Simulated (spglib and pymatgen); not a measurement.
# Cu2SiHgSe4: one structure

Space group Pmn2₁ (No. 31); a = 8.1244 Å, b = 6.8606 Å, c = 6.6503 Å, α = β = γ = 90.00°

```json
[
 {"atom": "Si", "site": "2a", "symmetry": "m..", "x": "0.0000", "y": "0.6789", "z": "0.0003"},
 {"atom": "Cu", "site": "4b", "symmetry": "1", "x": "0.2526", "y": "0.1762", "z": "0.0114"},
 {"atom": "Hg", "site": "2a", "symmetry": "m..", "x": "0.0000", "y": "0.3490", "z": "0.5138"},
 {"atom": "Se", "site": "2a", "symmetry": "m..", "x": "0.0000", "y": "0.3490", "z": "0.9179"},
 {"atom": "Se", "site": "4b", "symmetry": "1", "x": "0.2730", "y": "0.1553", "z": "0.3738"},
 {"atom": "Se", "site": "2a", "symmetry": "m..", "x": "0.0000", "y": "0.7085", "z": "0.3501"}
]
```

Task: Which lines does a powder of this crystal give with Ag Kα radiation (λ = 0.560885 Å)?

Result: Simulated powder pattern, Ag Kα, λ = 0.560885 Å (kinematic, ideal powder, no thermal factors, no anomalous dispersion; the 30 strongest lines at most, above 1 %, up to 2θ = 30°):

```json
[
 {"2θ (°)": "6.13", "d (Å)": "5.242", "I/Imax (%)": "20", "hkl": "(110)"},
 {"2θ (°)": "6.25", "d (Å)": "5.146", "I/Imax (%)": "33", "hkl": "(101)"},
 {"2θ (°)": "7.81", "d (Å)": "4.117", "I/Imax (%)": "16", "hkl": "(111)"},
 {"2θ (°)": "9.20", "d (Å)": "3.495", "I/Imax (%)": "100", "hkl": "(210)"},
 {"2θ (°)": "9.38", "d (Å)": "3.430", "I/Imax (%)": "41", "hkl": "(020)"},
 {"2θ (°)": "9.68", "d (Å)": "3.325", "I/Imax (%)": "77", "hkl": "(002)"},
 {"2θ (°)": "10.18", "d (Å)": "3.160", "I/Imax (%)": "33", "hkl": "(120)"},
 {"2θ (°)": "10.40", "d (Å)": "3.094", "I/Imax (%)": "72", "hkl": "(211)"},
 {"2θ (°)": "10.56", "d (Å)": "3.049", "I/Imax (%)": "34", "hkl": "(021)"},
 {"2θ (°)": "11.46", "d (Å)": "2.808", "I/Imax (%)": "39", "hkl": "(112)"},
 {"2θ (°)": "12.84", "d (Å)": "2.508", "I/Imax (%)": "14", "hkl": "(301)"},
 {"2θ (°)": "13.37", "d (Å)": "2.409", "I/Imax (%)": "37", "hkl": "(212)"},
 {"2θ (°)": "14.06", "d (Å)": "2.291", "I/Imax (%)": "28", "hkl": "(122)"},
 {"2θ (°)": "15.87", "d (Å)": "2.031", "I/Imax (%)": "45", "hkl": "(400)"},
 {"2θ (°)": "16.06", "d (Å)": "2.008", "I/Imax (%)": "16", "hkl": "(312)"},
 {"2θ (°)": "16.18", "d (Å)": "1.993", "I/Imax (%)": "80", "hkl": "(230)"},
 {"2θ (°)": "17.23", "d (Å)": "1.872", "I/Imax (%)": "92", "hkl": "(213)"},
 {"2θ (°)": "17.33", "d (Å)": "1.862", "I/Imax (%)": "45", "hkl": "(023)"},
 {"2θ (°)": "18.02", "d (Å)": "1.791", "I/Imax (%)": "15", "hkl": "(322)"},
 {"2θ (°)": "18.47", "d (Å)": "1.748", "I/Imax (%)": "16", "hkl": "(420)+(330)"},
 {"2θ (°)": "18.62", "d (Å)": "1.733", "I/Imax (%)": "26", "hkl": "(402)"},
 {"2θ (°)": "18.89", "d (Å)": "1.709", "I/Imax (%)": "47", "hkl": "(232)"},
 {"2θ (°)": "19.10", "d (Å)": "1.690", "I/Imax (%)": "17", "hkl": "(421)+(331)"},
 {"2θ (°)": "23.58", "d (Å)": "1.372", "I/Imax (%)": "40", "hkl": "(423)+(333)"},
 {"2θ (°)": "23.86", "d (Å)": "1.357", "I/Imax (%)": "14", "hkl": "(043)"},
 {"2θ (°)": "26.08", "d (Å)": "1.243", "I/Imax (%)": "18", "hkl": "(215)"},
 {"2θ (°)": "27.85", "d (Å)": "1.165", "I/Imax (%)": "13", "hkl": "(630)"},
 {"2θ (°)": "28.49", "d (Å)": "1.139", "I/Imax (%)": "17", "hkl": "(613)"},
 {"2θ (°)": "28.79", "d (Å)": "1.128", "I/Imax (%)": "14", "hkl": "(443)"},
 {"2θ (°)": "28.97", "d (Å)": "1.121", "I/Imax (%)": "16", "hkl": "(253)+(434)"}
]
```

Coordinates from mp-1212937 of the Materials Project (computed, not measured). By spglib and pymatgen, symprec 0.01 Å.
